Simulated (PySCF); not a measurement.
Constitutional and geometric isomers with formula C5H8. Gas-phase values, no solvent. One relaxed conformer stands for each flexible species; it need not be the lowest. Strings in code marks are SMILES.

Calculation: B3LYP-D3(BJ)/def2-TZVP in PySCF. All candidates: neutral, multiplicity 1. B3LYP has the VWN-RPA correlation part, as in Gaussian. Excitations are Tamm–Dancoff values on a coarser integration grid. The basis has no diffuse functions, so Rydberg states are missing or too high.

```json
{
 "T1 excitation (TDA)": "4.37 eV",
 "brightest of the four lowest singlets (TDA)": "7.37 eV",
 "HOMO–LUMO gap": "7.06 eV"
}
```

**Question.** Say which member has these values.
A) `C=C1CCC1`
B) `CCC1C=C1` (C–C–C–C torsion 147°)
C) `CC1=CCC1`
D) `CC1=C(C)C1`

**Answer.** C, `CC1=CCC1`. The others give `CC1=C(C)C1`: 4.42 eV, 6.84 eV, 6.98 eV; `C=C1CCC1`: 4.24 eV, 6.92 eV, 6.78 eV; `CCC1C=C1` (C–C–C–C torsion 147°): 4.20 eV, 6.51 eV, 6.81 eV
